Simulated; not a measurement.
# Se on Ru(0001): change of the work function, part 3 of 5

Aim: the work function of Ru(0001) at several coverages of Se (fcc site), and the dipole that each adsorbate carries.

Plane-wave DFT, PBE, built-in PAW.

So far, work function, upper face (eV): step 2 (the clean slab) 5.03; step 3 (37 atoms, coverage 0.111 ML, cell 3x3) 4.98.

## 4. The covered slab, k-mesh 7×7×1, coverage 0.25 ML

System of this step: Se/Ru(0001). The cell holds 17 atoms: 16 Ru and 1 Se. Cell: a = 5.400 Å, b = 5.400 Å, c = 26.695 Å, α = 90.0°, β = 90.0°, γ = 60.0°. Vacuum lies along c.

Another coverage, to see how the dipoles act on each other as their distance changes.

Input file input.yaml:

```yaml
crystal:
  lattice:
    - [5.4, 0.0, 0.0]
    - [2.7, 4.6765371804, 0.0]
    - [0.0, 0.0, 26.6947082218]
  atoms:
    - { symbol: Ru, position: [0.3333333333, 0.3333333333, 0.3371454719] }
    - { symbol: Ru, position: [0.0, 0.0, 0.417251236] }
    - { symbol: Ru, position: [0.3333333333, 0.3333333333, 0.4981372326] }
    - { symbol: Ru, position: [0.0, 0.0, 0.5760392236] }
    - { symbol: Ru, position: [0.3333333333, 0.8333333333, 0.3371454719] }
    - { symbol: Ru, position: [0.0, 0.5, 0.417251236] }
    - { symbol: Ru, position: [0.3333333333, 0.8333333333, 0.4981372326] }
    - { symbol: Ru, position: [0.0, 0.5, 0.5760392236] }
    - { symbol: Ru, position: [0.8333333333, 0.3333333333, 0.3371454719] }
    - { symbol: Ru, position: [0.5, 0.0, 0.417251236] }
    - { symbol: Ru, position: [0.8333333333, 0.3333333333, 0.4981372326] }
    - { symbol: Ru, position: [0.5, 0.0, 0.5760392236] }
    - { symbol: Ru, position: [0.8333333333, 0.8333333333, 0.3371454719] }
    - { symbol: Ru, position: [0.5, 0.5, 0.417251236] }
    - { symbol: Ru, position: [0.8333333333, 0.8333333333, 0.4981372326] }
    - { symbol: Ru, position: [0.5, 0.5, 0.5760392236] }
    - { symbol: Se, position: [0.1666666667, 0.1666666667, 0.6628545281] }
kpoints:
  mp_grid: { grid: [7, 7, 1] }
hamiltonian:
  xc: pbe
scf:
  occupations: { method: fermi_dirac, width: 0.1 }
  convergence: { dr2_threshold: 1.0e-08 }
efield:
  axis: 3
  dipole_correction: true
  ramp_position: 0.97
  ramp_width: 0.06
relax:
  f_tol: 0.02
  max_steps: 60
  constraints: [{ sites: [0, 1, 4, 5, 8, 9, 12, 13] }]
output:
  bader: true
  dos: { projected: true, e_range: [-8, 4] }
  write_potential: true
  write_density: true
  volumetric_format: npy
  elf: true
```

Command:

```
$ dft run input.yaml --threads 4 --pin off --max-ram 12288MiB --backend cpu --events-out ev --progress --plain --runs-dir out
```

Numbers of over 12 decimals in the logs are rounded to 6 here.

The log of the run:

```text
[...]
Crystal: 17 atoms, lattice volume = 674.129 Å³
Basis set: ecut = 420 eV, 13103 PW (Γ), exchange–correlation on 80×80×360 points (8 copies of the dense FFT grid, shifted against one another)
Bands: 164, of which v1, the nominal top of the filled ones, is band 136 counted from 1 (135 counted from 0)
Symmetry: 6 space group operations
[...]
k-points: 8 of 49 (time reversal used)
[...]
SCF iter   1: F=—  HF=-99521.813130 eV  |F-HF|=—  |Δ(HF+E_count)|=         —  Δρ=9.68e-3  dr2=3.52e0  ethr=1.77e-3  p=-0.006 e·Å  D=-1.57e-3 V/Å  ΔV_dip=0.04 eV  dr2_dipole=1.20e-2  V_vac-E_F(+/−)=4.75/4.71 eV  ⟨swp⟩=7.8  Hψ=5506  notcnv=0  defer=1
[...]
SCF iter  10: F=-99521.731471 eV  HF=-99521.731471 eV  |F-HF|=3.57e-8  |Δ(HF+E_count)|=   1.22e-8  Δρ=5.93e-7  dr2=4.23e-9  ethr=3.68e-12  p=-0.038 e·Å  D=-1.01e-2 V/Å  ΔV_dip=0.27 eV  dr2_dipole=8.33e-12  V_vac-E_F(+/−)=5.29/5.02 eV  ⟨swp⟩=12.4  Hψ=9544  notcnv=0
SCF 1 converged in 10 iterations: F = -99521.731471 eV  dr2 = 4.23e-9
[...]
relax step   1: F+E_penalty+E_count = -99521.73147137 eV  Δ(F+E_penalty+E_count) = +0.000e0 eV  max|allowed force component| = 3.042e0 eV/Å  Δτ_max = 0.0000 Å  (10 SCF iters, accepted)
[...]
SCF iter   1: F=—  HF=-99522.341245 eV  |F-HF|=—  |Δ(HF+E_count)|=         —  Δρ=3.77e-3  dr2=3.02e-1  ethr=9.18e-5  p=-0.038 e·Å  D=-1.01e-2 V/Å  ΔV_dip=0.27 eV  dr2_dipole=2.30e-3  V_vac-E_F(+/−)=5.29/5.02 eV  ⟨swp⟩=2.0  Hψ=4532  notcnv=0  defer=4
[...]
eigensolver tolerance schedule calibrated: the retry pair's looser diagonalisation under-reported the residual by θ = 0.17 (0.11/decade); ethr = c·dr2/N_el runs at the constant in force after the calibration composes with the one it found (an armed cap, an earlier calibration), c = 7.8e-2
[...]
SCF iter   2: F=—  HF=-99522.328771 eV  |F-HF|=—  |Δ(HF+E_count)|=   1.25e-2  Δρ=2.25e-3  dr2=9.07e-2  ethr=8.67e-5  p=0.018 e·Å  D=4.89e-3 V/Å  ΔV_dip=-0.13 eV  dr2_dipole=1.93e-2  V_vac-E_F(+/−)=4.89/5.02 eV  ⟨swp⟩=2.4  Hψ=2063  notcnv=0  defer=4
[...]
SCF iter  10: F=-99522.314739 eV  HF=-99522.314739 eV  |F-HF|=1.51e-8  |Δ(HF+E_count)|=   3.51e-8  Δρ=4.11e-7  dr2=1.79e-9  ethr=2.87e-12  p=-0.002 e·Å  D=-6.12e-4 V/Å  ΔV_dip=0.02 eV  dr2_dipole=2.72e-10  V_vac-E_F(+/−)=5.04/5.02 eV  ⟨swp⟩=10.0  Hψ=8700  notcnv=0
SCF 2 converged in 10 iterations: F = -99522.314739 eV  dr2 = 1.79e-9
relax step   2: F+E_penalty+E_count = -99522.31473901 eV  Δ(F+E_penalty+E_count) = -5.833e-1 eV  max|allowed force component| = 1.661e0 eV/Å  Δτ_max = 0.1949 Å  (10 SCF iters, accepted)
SCF iter   1: F=—  HF=-99522.466909 eV  |F-HF|=—  |Δ(HF+E_count)|=         —  Δρ=3.12e-3  dr2=9.77e-2  ethr=1.01e-3  p=-0.002 e·Å  D=-6.12e-4 V/Å  ΔV_dip=0.02 eV  dr2_dipole=1.90e-3  V_vac-E_F(+/−)=5.05/5.03 eV  ⟨swp⟩=4.4  Hψ=2720  notcnv=0  defer=5
[...]
SCF iter   9: F=-99522.443893 eV  HF=-99522.443892 eV  |F-HF|=3.70e-8  |Δ(HF+E_count)|=   1.73e-7  Δρ=7.72e-7  dr2=7.46e-9  ethr=3.68e-12  p=0.021 e·Å  D=5.65e-3 V/Å  ΔV_dip=-0.15 eV  dr2_dipole=7.69e-10  V_vac-E_F(+/−)=4.89/5.04 eV  ⟨swp⟩=13.6  Hψ=10195  notcnv=0
SCF 3 converged in 9 iterations: F = -99522.443893 eV  dr2 = 7.46e-9
relax step   3: F+E_penalty+E_count = -99522.44389252 eV  Δ(F+E_penalty+E_count) = -1.292e-1 eV  max|allowed force component| = 5.781e-1 eV/Å  Δτ_max = 0.1948 Å  (9 SCF iters, accepted)
[...]
relax step   4: F+E_penalty+E_count = -99522.45655831 eV  Δ(F+E_penalty+E_count) = -1.267e-2 eV  max|allowed force component| = 4.339e-2 eV/Å  Δτ_max = 0.0201 Å  (8 SCF iters, accepted)
[...]
relax step   5: F+E_penalty+E_count = -99522.45770019 eV  Δ(F+E_penalty+E_count) = -1.142e-3 eV  max|allowed force component| = 2.804e-2 eV/Å  Δτ_max = 0.0110 Å  (8 SCF iters, accepted)
SCF iter   1: F=—  HF=-99522.457103 eV  |F-HF|=—  |Δ(HF+E_count)|=         —  Δρ=5.11e-5  dr2=5.45e-5  ethr=3.31e-7  p=0.018 e·Å  D=4.85e-3 V/Å  ΔV_dip=-0.13 eV  dr2_dipole=1.43e-5  V_vac-E_F(+/−)=4.91/5.04 eV  ⟨swp⟩=2.0  Hψ=1921  notcnv=0
[...]
SCF iter   5: F=-99522.457739 eV  HF=-99522.457739 eV  |F-HF|=7.38e-8  |Δ(HF+E_count)|=   8.80e-8  Δρ=8.68e-7  dr2=6.60e-9  ethr=3.68e-12  p=0.018 e·Å  D=4.80e-3 V/Å  ΔV_dip=-0.13 eV  dr2_dipole=1.92e-12  V_vac-E_F(+/−)=4.91/5.04 eV  ⟨swp⟩=9.8  Hψ=10527  notcnv=0
SCF 6 converged in 5 iterations: F = -99522.457739 eV  dr2 = 6.60e-9
relax step   6: F+E_penalty+E_count = -99522.45773887 eV  Δ(F+E_penalty+E_count) = -3.868e-5 eV  max|allowed force component| = 1.837e-3 eV/Å  Δτ_max = 0.0015 Å  (5 SCF iters, accepted)
[...]
SCF converged after 5 iterations
Free energy (F): -99522.457739 eV
[...]
Internal energy: -99521.841178 eV  (E = F + TS)
E sigma→0 (E₀):  -99522.149458 eV
Entropy (-TS):   -0.616561 eV (-36.268 meV/atom)
Fermi energy:    4.725525 eV
Dipole field:    D = 0.004796 V/Å  (p = 0.017866 e·Å, saw-weighted, corrected)
Work function:   Φ+ = 4.9131 eV   Φ− = 5.0412 eV
[...]
--- Forces (eV/Å), atoms counted from 1 ---
  atom   1  Ru     0.02151531     0.01242187     0.49391965
  atom   2  Ru     0.01852970     0.01069813    -0.49784084
  atom   3  Ru     0.00074755     0.00043160    -0.00081157
  atom   4  Ru    -0.00130531    -0.00075362     0.00042963
  atom   5  Ru     0.00000000    -0.02484374     0.49391965
  atom   6  Ru    -0.00000000    -0.02139625    -0.49784084
  atom   7  Ru    -0.00000000    -0.00086320    -0.00081157
  atom   8  Ru    -0.00000000     0.00150724     0.00042963
  atom   9  Ru    -0.02151531     0.01242187     0.49391965
  atom  10  Ru    -0.01852970     0.01069813    -0.49784084
  atom  11  Ru    -0.00074755     0.00043160    -0.00081157
  atom  12  Ru     0.00130531    -0.00075362     0.00042963
  atom  13  Ru     0.00000000     0.00000000     0.42237306
  atom  14  Ru    -0.00000000    -0.00000000    -0.41132470
  atom  15  Ru    -0.00000000    -0.00000000     0.00069171
  atom  16  Ru     0.00000000     0.00000000     0.00183716
  atom  17  Se     0.00000000     0.00000000    -0.00067085
  max |Σ_I F_I| component: 3.01e-6 eV/Å
--- Band table (eV; the first three rows and the last of 8) ---
  k-point 0: bands = [... 132 lower, 5.1409, 5.1409, 5.5005, 5.6419, 5.6419, 5.8247, 5.8647, 5.8647, ... 24 higher]
  k-point 1: bands = [... 132 lower, 4.9343, 5.0211, 5.0416, 5.3467, 5.4430, 5.5912, 5.6389, 5.8191, ... 24 higher]
  k-point 2: bands = [... 132 lower, 4.5500, 4.6030, 4.6480, 4.7193, 4.8231, 5.0842, 5.2812, 5.2955, ... 24 higher]
  k-point 7: bands = [... 132 lower, 4.1512, 4.2004, 4.2915, 4.3803, 4.4186, 4.7626, 4.8581, 5.0307, ... 24 higher]
--- Relaxed structure (6 steps of the walk, 6 accepted, 0 SCFs on fresh bases) ---
  F+E_penalty+E_count = -99522.45773887 eV   max|allowed force component| = 1.837e-3 eV/Å
  atoms:
    - { symbol: Ru, position: [0.333333, 0.333333, 0.337145] }
    - { symbol: Ru, position: [2.6667121670171407e-17, 2.6667121670171404e-17, 0.417251] }
    - { symbol: Ru, position: [0.333492, 0.333492, 0.498427] }
    - { symbol: Ru, position: [0.0011982, 0.0011982, 0.576808] }
    - { symbol: Ru, position: [0.333333, 0.833333, 0.337145] }
    - { symbol: Ru, position: [5.551115123125783e-17, 0.5, 0.417251] }
    - { symbol: Ru, position: [0.333492, 0.833016, 0.498427] }
    - { symbol: Ru, position: [0.0011982, 0.497604, 0.576808] }
    - { symbol: Ru, position: [0.833333, 0.333333, 0.337145] }
    - { symbol: Ru, position: [0.500000, 2.6667121670171404e-17, 0.417251] }
    - { symbol: Ru, position: [0.833016, 0.333492, 0.498427] }
    - { symbol: Ru, position: [0.497604, 0.0011982, 0.576808] }
    - { symbol: Ru, position: [0.833333, 0.833333, 0.337145] }
    - { symbol: Ru, position: [0.500000, 0.5, 0.417251] }
    - { symbol: Ru, position: [0.833333, 0.833333, 0.496672] }
    - { symbol: Ru, position: [0.500000, 0.5, 0.576080] }
    - { symbol: Se, position: [0.166667, 0.166667, 0.649230] }
--- Bader charges: 17 sites ---
  site symbol  charge [e]  shift [e]
     0     Ru     -0.0557     0.0000
     1     Ru      0.0517     0.0000
     2     Ru      0.0544     0.0001
     3     Ru      0.0385     0.0004
     4     Ru     -0.0557     0.0000
     5     Ru      0.0517     0.0000
     6     Ru      0.0544     0.0001
     7     Ru      0.0385     0.0004
     8     Ru     -0.0557     0.0000
     9     Ru      0.0517     0.0000
    10     Ru      0.0545     0.0001
    11     Ru      0.0385     0.0004
    12     Ru     -0.0475     0.0000
    13     Ru      0.0448     0.0000
    14     Ru     -0.0151     0.0000
    15     Ru      0.0432     0.0001
    16     Se     -0.2922     0.0013
  estimated error of the sums over rays = 5.3e-4 e
```

Run time: 3 min. Hardware: 4 threads of Arm Neoverse V2, shared host; peak memory 2.7 GiB.

The steps of the relaxation:

```csv
step,energy less that of the first step (eV),largest force component (eV/Å)
1,0.0000,3.0424
2,-0.5833,1.6608
3,-0.7124,0.5781
4,-0.7251,0.0434
5,-0.7262,0.0280
6,-0.7263,0.0018
```

The run keeps the 6 symmetry operations that it works with, so distortions that break them were not tested.

The atoms that moved most (Å):

```csv
atom,dx,dy,dz,length
Se17,0.000,0.000,-0.364,0.364
Ru15,0.000,0.000,-0.039,0.039
Ru4,0.010,0.006,0.021,0.023
Ru12,-0.010,0.006,0.021,0.023
Ru8,0.000,-0.011,0.021,0.023
Ru7,0.000,-0.001,0.008,0.008
Ru3,0.001,0.001,0.008,0.008
Ru11,-0.001,0.001,0.008,0.008
```

The relaxed structure:

```
Ru Se
1.0
     5.40000    0.00000    0.00000
     2.70000    4.67654    0.00000
     0.00000    0.00000   26.69471
Ru Se
16 1
Direct
  0.33333 0.33333 0.33715
  0.00000 0.00000 0.41725
  0.33349 0.33349 0.49843
  0.00120 0.00120 0.57681
  0.33333 0.83333 0.33715
  0.00000 0.50000 0.41725
  0.33349 0.83302 0.49843
  0.00120 0.49760 0.57681
  0.83333 0.33333 0.33715
  0.50000 0.00000 0.41725
  0.83302 0.33349 0.49843
  0.49760 0.00120 0.57681
  0.83333 0.83333 0.33715
  0.50000 0.50000 0.41725
  0.83333 0.83333 0.49667
  0.50000 0.50000 0.57608
  0.16667 0.16667 0.64923
```

Numbers from this step:

| Property | Result |
| --- | --- |
| energy at zero smearing | -99522.1495 eV |
| work function, upper face | 4.913 eV |
| work function, lower face | 5.041 eV |
| dipole along the normal | 0.01787 e·Å |
| step between the vacuum levels | -0.1280 eV |

The density of states has structure finer than the step of the table below, so its rows give means over 0.25 eV, whole bins alone (the curve runs from -8 to 1.98 eV). Peaks (eV: height): -3.880: 38.7, -2.860: 37.9, -2.680: 53.1, -2.200: 39.2, -2.080: 46.8, 1.050: 41.5, 1.230: 41.1.

The density of states by energy, zero at the Fermi level; means over each step:

```csv
energy (eV),density of states (states/eV a cell)
-7.75,0
-7.50,0.257
-7.25,0.869
-7.00,0.952
-6.75,0.992
-6.50,1.13
-6.25,2.13
-6.00,9.03
-5.75,18.6
-5.50,20.6
-5.25,23.6
-5.00,18.2
-4.75,21.6
-4.50,25.9
-4.25,19.8
-4.00,20.2
-3.75,18.8
-3.50,17.0
-3.25,20.4
-3.00,19.7
-2.75,33.0
-2.50,22.8
-2.25,26.5
-2.00,33.2
-1.75,26.8
-1.50,26.4
-1.25,22.9
-1.00,17.6
-0.75,14.8
-0.50,17.4
-0.25,17.6
0.00,19.3
0.25,16.5
0.50,18.4
0.75,18.8
1.00,30.2
1.25,30.4
1.50,26.2
1.75,17.2
```

Projected DOS per atom over height of the atomic layer and energy from the Fermi level. Layers: Ru4 Ru4 Ru4 Ru4 Se from below.

Ten even steps from '0' (0.00 states/eV) to '9' (2.28 states/eV), each cell a mean:
```
33342
68963
76661
64341
63351
73351
53343
85562
96682
76672
66773
44546
44544
46443
66565
35542
27842
04520
00000
00000
00000
00000
```
Columns: height of the atomic layer (Å) from 9 to 17.3 (not evenly spaced); rows upwards: energy from the Fermi level (eV) from -7.96 to 1.95.

Valence density in the ca plane at fractional y = 0.000, with atoms of Ru within 0.2 Å of it. It is the smooth field of the valence electrons, not physical close to the nuclei.

Values in units of 1e0 e/Å³, 8 rows by 16 columns, each cell a mean:
```
0.3 0.4 3.4 3.9 0.4 0.4 2.0 5.0 0.3 0.0 0.0 0.0 0.0 0.0 0.0 0.0
0.9 0.8 0.5 0.5 0.7 1.0 0.4 0.6 0.1 0.0 0.0 0.0 0.0 0.0 0.0 0.0
0.7 0.6 0.9 1.0 0.6 0.8 0.6 1.2 0.1 0.0 0.0 0.0 0.0 0.0 0.0 0.0
0.3 0.4 4.5 5.2 0.4 0.3 2.7 6.8 0.4 0.1 0.0 0.0 0.0 0.0 0.0 0.0
0.3 0.4 3.4 4.0 0.4 0.4 2.1 5.3 0.5 0.2 0.0 0.0 0.0 0.0 0.0 0.0
0.9 0.8 0.5 0.5 0.6 1.1 0.4 0.6 0.5 0.6 0.1 0.0 0.0 0.0 0.0 0.0
0.7 0.6 0.9 1.0 0.5 0.9 0.7 1.3 0.5 0.5 0.1 0.0 0.0 0.0 0.0 0.0
0.3 0.4 4.5 5.2 0.4 0.4 2.8 6.9 0.6 0.2 0.0 0.0 0.0 0.0 0.0 0.0
```
Columns run along c (16.0 Å, from fractional 0.31 to 0.91 of the cell), rows up along a (5.4 Å). Atoms in or near the plane, at fractional coordinates: Ru at (0.42, 0.00), Ru at (0.58, 0.00), Ru at (0.42, 0.50), Ru at (0.58, 0.50).

ELF in the ca plane at fractional y = 0.000, with atoms of Ru within 0.2 Å of it. It is the smooth field of the valence electrons, not physical close to the nuclei.

Ten even steps from '0' (0.00) to '9' (0.82), each cell a mean:
```
43333367675333333376773223321000000000000000
33323336653333333346642111000000000000000000
24543333333334432333332210000000000000000000
24543333333235532333333210000000000000000000
23433334533333333334432210000000000000000000
33333357774333333367763222110000000000000000
44333366475333333375574245442100000000000000
43333367675333333476674478875310000000000000
33323336653333333356643689997521000000000000
24543333333324532333324799999631000000000000
24543333333224542333335789999731000000000000
23433334433323333334434799998631000000000000
33323357774333233367763589986420000000000000
44333366375333333474574357654210000000000000
```
Columns run along c (16.0 Å, from fractional 0.31 to 0.91 of the cell), rows up along a (5.4 Å). Atoms in or near the plane, at fractional coordinates: Ru at (0.42, 0.00), Ru at (0.58, 0.00), Ru at (0.42, 0.50), Ru at (0.58, 0.50).

Electrostatic potential energy in the ca plane at fractional y = 0.000, with atoms of Ru within 0.2 Å of it. With pseudopotentials it is smooth inside the atoms' cores, unlike the true potential.

Ten even steps from '0' (-83 eV) to '9' (10 eV), each cell a mean:
```
99999850016999999730037999999999999999999999
98889975458998889874478999999999999999999999
87678998889987689998899999999999999999999999
87678999999986679999999999999999999999999999
98789987678987789986789999999999999999999999
99999862137999999841158999999999999999999999
99999840005899999720027999999999999999999999
99999850016999999730037999999999999999999999
98889975358998889864468988999999999999999999
87678998889987679998889877899999999999999999
87678999999986678999999877799999999999999999
98789987678988789986689887899999999999999999
99999862137999999841148999999999999999999999
99999840005899999710027999999999999999999999
```
Columns run along c (16.0 Å, from fractional 0.31 to 0.91 of the cell; values clipped at the 3rd and 97th percentile), rows up along a (5.4 Å). Atoms in or near the plane, at fractional coordinates: Ru at (0.42, 0.00), Ru at (0.58, 0.00), Ru at (0.42, 0.50), Ru at (0.58, 0.50).

The relaxation took 6 steps and lowered the energy by 0.73 eV; the largest force on the free atoms ends at 0.0018 eV/Å.

By hand: a sheet of dipoles makes a step −p/(ε₀A) in the electron's potential. With e/ε₀ = 180.95 V·Å, p = 0.01787 e·Å and A = 25.25 Å², that is −180.95 × (0.01787) / 25.25 = -0.128 eV, and the two vacuum levels of the run differ by -0.128 eV.

The covered face has 4.91 eV, -0.12 eV against the clean one; the bare back face has moved by -0.02 eV, a measure of how thin the slab is.

## 5. The covered slab, k-mesh 7×7×1, coverage 0.5 ML

System of this step: Se/Ru(0001). The cell holds 18 atoms: 16 Ru and 2 Se. Cell: a = 5.400 Å, b = 5.400 Å, c = 26.695 Å, α = 90.0°, β = 90.0°, γ = 60.0°. Vacuum lies along c.

Another coverage, to see how the dipoles act on each other as their distance changes.

Edit input.yaml of step 4 so:

```diff
@@ -23,2 +23,3 @@
     - { symbol: Se, position: [0.1666666667, 0.1666666667, 0.6628545281] }
+    - { symbol: Se, position: [0.6666666667, 0.1666666667, 0.6628545281] }
 kpoints:
@@ -45,2 +46 @@
   volumetric_format: npy
-  elf: true
```

The log of the run:

```text
[...]
Crystal: 18 atoms, lattice volume = 674.129 Å³
Basis set: ecut = 420 eV, 13103 PW (Γ), exchange–correlation on 80×80×360 points (8 copies of the dense FFT grid, shifted against one another)
Bands: 173, of which v1, the nominal top of the filled ones, is band 144 counted from 1 (143 counted from 0)
Symmetry: 4 space group operations
[...]
2     Ru      0.0506     0.0001
     3     Ru      0.0792     0.0004
     4     Ru     -0.0516     0.0000
     5     Ru      0.0505     0.0000
     6     Ru     -0.0022     0.0000
     7     Ru      0.0713     0.0005
[...]
14     Ru     -0.0022     0.0000
    15     Ru      0.0713     0.0005
    16     Se     -0.1969     0.0009
    17     Se     -0.1969     0.0009
  estimated error of the sums over rays = 5.9e-4 e
[key lines of the parts left out:]
SCF converged after 6 iterations
Free energy (F): -104992.361803 eV
Fermi energy:    5.376746 eV
Dipole field:    D = 0.022525 V/Å  (p = 0.083918 e·Å, saw-weighted, corrected)
Work function:   Φ+ = 4.4299 eV   Φ− = 5.0312 eV
```

Run time: 6.5 min. Hardware: 4 threads; peak memory 3.5 GiB.

Step by step:

```csv
step,energy less that of the first step (eV),largest force component (eV/Å)
1,0.0000,1.6232
2,-0.6184,0.6015
3,-0.6841,0.3313
4,-0.7089,0.0705
5,-0.7098,0.0326
6,-0.7100,0.0037
```

Forces are held to the 4 operations that the run works with; a distortion that breaks them can't arise in this run.

The atoms that moved most (Å):

```csv
atom,dx,dy,dz,length
Se18,0.000,0.151,-0.287,0.324
Se17,0.000,0.151,-0.287,0.324
Ru4,0.000,-0.002,0.048,0.048
Ru12,0.000,-0.002,0.048,0.048
Ru15,0.000,0.008,-0.025,0.027
Ru7,0.000,0.008,-0.025,0.027
Ru8,0.000,-0.009,0.013,0.016
Ru16,0.000,-0.009,0.013,0.016
```

Final coordinates:

```xyz
18
Lattice="5.4000 0.0000 0.0000 2.7000 4.6765 0.0000 0.0000 0.0000 26.6947" Properties=species:S:1:pos:R:3
Ru    2.7000    1.5588    9.0000
Ru    0.0000    0.0000   11.1384
Ru    2.7000    1.5631   13.3085
Ru    0.0000   -0.0019   15.4247
Ru    4.0500    3.8971    9.0000
Ru    1.3500    2.3383   11.1384
Ru    4.0500    3.9056   13.2725
Ru    1.3500    2.3291   15.3906
Ru    5.4000    1.5588    9.0000
Ru    2.7000    0.0000   11.1384
Ru    5.4000    1.5631   13.3085
Ru    2.7000   -0.0019   15.4247
Ru    6.7500    3.8971    9.0000
Ru    4.0500    2.3383   11.1384
Ru    6.7500    3.9056   13.2725
Ru    4.0500    2.3291   15.3906
Se    1.3500    0.9303   17.4081
Se    4.0500    0.9303   17.4081
```

The relaxation took 6 steps and lowered the energy by 0.71 eV; the largest force on the free atoms ends at 0.0037 eV/Å.

The covered face has 4.43 eV, -0.60 eV against the clean one; the bare back face has moved by -0.03 eV, a measure of how thin the slab is.

(Continued in part 4 of 5.)

[Logs are printed without paths, hosts, clocks, repeated set-up lines and the standing remarks that a program may print on its own settings, such as how far it seeks lower states.]

[Hosts, paths, dates, database ids (printed as entryN), source tags and the programs' standing remarks are cut or masked in the printed files.]

[Maps of the electrostatic potential energy from the program leave out the sawtooth potential of an applied field or a dipole correction, so their vacuum need not be flat; planar profiles and work functions include it.]

[The density of states shown here was stored with 400 of the rows of the run's finer table, so its peaks can read low, often by over a quarter, or be missed, and its means over a window can be off by a tenth or more.]
